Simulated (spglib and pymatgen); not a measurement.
## Ba2YMoO6 in Fm-3m

Space group Fm-3m (No. 225); a = 8.513 Å, b = 8.513 Å, c = 8.513 Å, α = 90.00°, β = 90.00°, γ = 90.00°

```csv
atom,site,symmetry,x,y,z
Ba,8c,-43m,0.2500,0.2500,0.2500
Y,4b,m-3m,0.5000,0.5000,0.5000
Mo,4a,m-3m,0.0000,0.0000,0.0000
O,24e,4m.m,0.0000,0.0000,0.2356
```

Question: Expand the sites to the full conventional cell.

Answer: 40 atoms, in fractional coordinates:

```tsv
atom	x	y	z
Ba	0.2500	0.2500	0.2500
Ba	0.2500	0.2500	0.7500
Ba	0.2500	0.7500	0.2500
Ba	0.2500	0.7500	0.7500
Ba	0.7500	0.2500	0.2500
Ba	0.7500	0.2500	0.7500
Ba	0.7500	0.7500	0.2500
Ba	0.7500	0.7500	0.7500
Y	0.0000	0.0000	0.5000
Y	0.0000	0.5000	0.0000
Y	0.5000	0.0000	0.0000
Y	0.5000	0.5000	0.5000
Mo	0.0000	0.0000	0.0000
Mo	0.0000	0.5000	0.5000
Mo	0.5000	0.0000	0.5000
Mo	0.5000	0.5000	0.0000
O	0.0000	0.0000	0.2356
O	0.0000	0.0000	0.7644
O	0.0000	0.2356	0.0000
O	0.0000	0.2644	0.5000
O	0.0000	0.5000	0.2644
O	0.0000	0.5000	0.7356
O	0.0000	0.7356	0.5000
O	0.0000	0.7644	0.0000
O	0.2356	0.0000	0.0000
O	0.2356	0.5000	0.5000
O	0.2644	0.0000	0.5000
O	0.2644	0.5000	0.0000
O	0.5000	0.0000	0.2644
O	0.5000	0.0000	0.7356
O	0.5000	0.2356	0.5000
O	0.5000	0.2644	0.0000
O	0.5000	0.5000	0.2356
O	0.5000	0.5000	0.7644
O	0.5000	0.7356	0.0000
O	0.5000	0.7644	0.5000
O	0.7356	0.0000	0.5000
O	0.7356	0.5000	0.0000
O	0.7644	0.0000	0.0000
O	0.7644	0.5000	0.5000
```

Structure: Materials Project mp-1205669, relaxed with DFT. By spglib and pymatgen, symprec 0.01 Å.
